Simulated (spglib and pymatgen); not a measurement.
Space group C2/m (No. 12); a = 10.2103 Å, b = 4.1267 Å, c = 10.0041 Å, α = γ = 90.00°, β = 117.31°

```json
[
 {"atom": "Tm", "site": "4i", "symmetry": "m", "x": "0.1892", "y": "0.0000", "z": "0.1166"},
 {"atom": "Tm", "site": "4i", "symmetry": "m", "x": "0.0079", "y": "0.0000", "z": "0.3339"},
 {"atom": "Co", "site": "4i", "symmetry": "m", "x": "0.2733", "y": "0.0000", "z": "0.6578"},
 {"atom": "Ge", "site": "4i", "symmetry": "m", "x": "0.4848", "y": "0.0000", "z": "0.1215"},
 {"atom": "Ge", "site": "4i", "symmetry": "m", "x": "0.3431", "y": "0.0000", "z": "0.4391"}
]
```

List all atoms of the conventional cell.

20 atoms, in fractional coordinates:

```json
[
 {"atom": "Tm", "x": "0.1892", "y": "0.0000", "z": "0.1166"},
 {"atom": "Tm", "x": "0.3108", "y": "0.5000", "z": "0.8834"},
 {"atom": "Tm", "x": "0.6892", "y": "0.5000", "z": "0.1166"},
 {"atom": "Tm", "x": "0.8108", "y": "0.0000", "z": "0.8834"},
 {"atom": "Tm", "x": "0.0079", "y": "0.0000", "z": "0.3339"},
 {"atom": "Tm", "x": "0.4921", "y": "0.5000", "z": "0.6661"},
 {"atom": "Tm", "x": "0.5079", "y": "0.5000", "z": "0.3339"},
 {"atom": "Tm", "x": "0.9921", "y": "0.0000", "z": "0.6661"},
 {"atom": "Co", "x": "0.2267", "y": "0.5000", "z": "0.3422"},
 {"atom": "Co", "x": "0.2733", "y": "0.0000", "z": "0.6578"},
 {"atom": "Co", "x": "0.7267", "y": "0.0000", "z": "0.3422"},
 {"atom": "Co", "x": "0.7733", "y": "0.5000", "z": "0.6578"},
 {"atom": "Ge", "x": "0.0152", "y": "0.5000", "z": "0.8785"},
 {"atom": "Ge", "x": "0.4848", "y": "0.0000", "z": "0.1215"},
 {"atom": "Ge", "x": "0.5152", "y": "0.0000", "z": "0.8785"},
 {"atom": "Ge", "x": "0.9848", "y": "0.5000", "z": "0.1215"},
 {"atom": "Ge", "x": "0.1569", "y": "0.5000", "z": "0.5609"},
 {"atom": "Ge", "x": "0.3431", "y": "0.0000", "z": "0.4391"},
 {"atom": "Ge", "x": "0.6569", "y": "0.0000", "z": "0.5609"},
 {"atom": "Ge", "x": "0.8431", "y": "0.5000", "z": "0.4391"}
]
```

Structure: Materials Project mp-1079667, relaxed with DFT. By spglib and pymatgen, symprec 0.01 Å.
